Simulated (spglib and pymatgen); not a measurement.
A powder of Dy$_{2}$Ru$_{2}$O$_{7}$ is cubic.

Simulated powder pattern, Ag Kα, λ = 0.560885 Å (kinematic, ideal powder, no thermal factors, no anomalous dispersion; the 18 strongest lines at most, above 1 %, up to 2θ = 30°):

```tsv
2θ (°)	I/Imax (%)
5.49	4.1
10.52	1.9
10.98	100
12.69	34
13.83	5.4
16.51	2.4
17.98	53
18.81	2.0
21.12	51
22.07	12
22.76	1.1
25.54	8.5
26.14	1.1
27.87	21
28.61	17
29.16	1.1
```

### Question
What lattice and cell parameters give these lines?

### Answer
With 1/d² = (h² + k² + l²)/a², the values of sin²θ stand in the ratios 3 : 11 : 12 : 16 : 19 : 27 : 32 : 35 : 44 : 48 : 51 : 64 : 67 : 76 : 80 : 83. Centring F, a = b = c = 10.1504 Å, α = β = γ = 90.00°. Lines: 5.49° (111), 10.52° (311), 10.98° (222), 12.69° (400), 13.83° (331), 16.51° (511)+(333), 17.98° (440), 18.81° (531), 21.12° (622), 22.07° (444), 22.76° (711)+(551), 25.54° (800), 26.14° (733), 27.87° (662), 28.61° (840), 29.16° (753)+(911). The structure behind the pattern has space group Fd-3m, origin choice 1 (No. 227); the lines alone need not fix it.

Coordinates from mp-14968 of the Materials Project (computed, not measured). (spglib and pymatgen; tolerance 0.01 Å.)
